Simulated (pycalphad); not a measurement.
An equivalent pycalphad script:

```python
from pycalphad import Database, equilibrium, calculate, variables as v
import numpy as np
db = Database('COST507.tdb')
comps = ['MO', 'TI', 'VA']
phases = ['BCC_A2', 'HCP_A3', 'LIQUID']
eq = equilibrium(db, comps, phases, {v.X('TI'): 0.0156, v.T: np.arange(3100, 499, -50), v.P: 101325, v.N: 1}, output=['HM', 'SM'])
```

CALPHAD calculation (pycalphad, COST 507 light-alloy database (1999)), 1 atm. The database dates from 1999; later assessments differ in places, in temperatures and in the compounds included. Amounts are mole fractions of atoms. Kinetics are ignored, which matters at the lower temperatures.

Results at three of the temperatures:

```
T = 3100.00 K, P = 101325 Pa, N = 1 mol of atoms
G = -219481 J/mol, H = 135391 J/mol, S = 114.47 J/(mol K)  (SER reference)
chemical potentials (J/mol): Mo -217296, Ti -357364
phase             fraction      x(Mo)      x(Ti)
LIQUID              1.0000     0.9844     0.0156
```

```
T = 2300.00 K, P = 101325 Pa, N = 1 mol of atoms
G = -140591 J/mol, H = 62067 J/mol, S = 88.11 J/(mol K)  (SER reference)
chemical potentials (J/mol): Mo -139118, Ti -233532
phase             fraction      x(Mo)      x(Ti)
BCC_A2              1.0000     0.9844     0.0156
```

```
T = 1600.00 K, P = 101325 Pa, N = 1 mol of atoms
G = -83347 J/mol, H = 36899 J/mol, S = 75.15 J/(mol K)  (SER reference)
chemical potentials (J/mol): Mo -82358, Ti -145720
phase             fraction      x(Mo)      x(Ti)
BCC_A2              1.0000     0.9844     0.0156
```

Changes of the phase set, refined by bisection:

```
T (K)      phases above     phases below
------  ---------------  ---------------
2885.2           LIQUID  BCC_A2 + LIQUID
2878.9  BCC_A2 + LIQUID           BCC_A2
```

BCC_A2 is bcc.
